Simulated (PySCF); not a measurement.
Gas-phase reaction: C4H8 (isobutene) + 2 C2H2 (acetylene) ⇌ 4 C2H3 (vinyl)

Energies from PySCF, thermal terms from the rigid-rotor harmonic-oscillator model, ideal gas at 1 bar. The comparison is the NASA 1993 polynomial table, which mixes measured and estimated data. † marks an energy on the PBE0/def2-TZVP geometry and frequencies. Open shells (unrestricted): C2H3 (vinyl) (multiplicity 2); the rest are closed-shell singlets. For this reaction the table lies outside the span of B3LYP, M06-2X, PBE0, r2SCAN, ωB97M-V, ωB97X-V in their largest bases here; which side is off was not settled. The table's entry may be an old estimate for C2H3 (vinyl) (not checked at source).

PBE0/def2-SVP† gives ΔH°(298 K) = 689.9 kJ.

Question: What does r2SCAN/def2-TZVP† give, and where does the table lie?

Answer: r2SCAN/def2-TZVP†: 649.1 kJ. Table: 759.7 kJ.
